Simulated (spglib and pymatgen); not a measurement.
Space group Ccce, origin choice 1 (No. 68); a = 6.457 Å, b = 11.473 Å, c = 6.462 Å, α = 90.00°, β = 90.00°, γ = 90.00°

```tsv
atom	site	symmetry	x	y	z
Sn	16i	1	0.1662	0.1258	0.1651
Pt	4b	222	0.5000	0.5000	0.5000
```

**Question.** List the strongest reflections for neutron radiation (λ = 1.5401 Å).

**Answer.** Simulated powder pattern, neutron, λ = 1.5401 Å (kinematic, ideal powder, no thermal factors, coherent scattering alone; the 30 strongest lines at most, above 1 %, up to 2θ = 90°):

```csv
2θ (°),I/Imax (%),hkl
15.43,30,(020)
20.91,20,(111)
30.45,74,(131)
31.15,21,(040)
31.90,61,(112)
34.73,100,(221)
39.02,40,(132)
39.41,28,(202)
42.08,48,(042)
42.09,49,(240)
42.56,18,(222)
44.12,37,(151)
45.01,61,(113)
45.04,62,(311)
50.75,28,(152)
57.76,42,(261)
59.46,19,(114)
61.28,37,(421)
64.95,30,(080)
65.96,74,(333)
66.33,26,(044)
66.37,24,(440)
74.07,30,(173)
74.09,30,(371)
74.74,60,(353)
78.70,19,(282)
78.92,27,(461)
81.94,28,(225)
88.56,22,(315)
88.60,23,(513)
```

Structure: Materials Project mp-20662, relaxed with DFT. (spglib and pymatgen; tolerance 0.01 Å.)
